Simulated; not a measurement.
Input:

Input for the program:
```yaml
crystal:
  periodic: [false, false, false]
  atoms:
    - {symbol: Hf, position_ang: [0.65841361, -0.29782935, 0.12967894]}
    - {symbol: O, position_ang: [1.50496649, -0.03188713, -1.37510337]}
    - {symbol: Br, position_ang: [-1.69844319, 0.61996601, 0.04754123]}
basis:
  gaussian:
    orbitals: def2-TZVP
hamiltonian:
  xc: b3lyp
  dispersion: d3bj
magnetization: {spin_polarized: true, initial_magnetization: 1}
phonons: {temperatures: {t_min: 298.15, t_max: 298.15, t_step: 100}}
```

Task: What final total energy does it print?

Result: -2697.55609 Eh (B3LYP-D3(BJ)/def2-TZVP). The basis has 119 functions.

The spin state was set by rule; other spins were not relaxed.
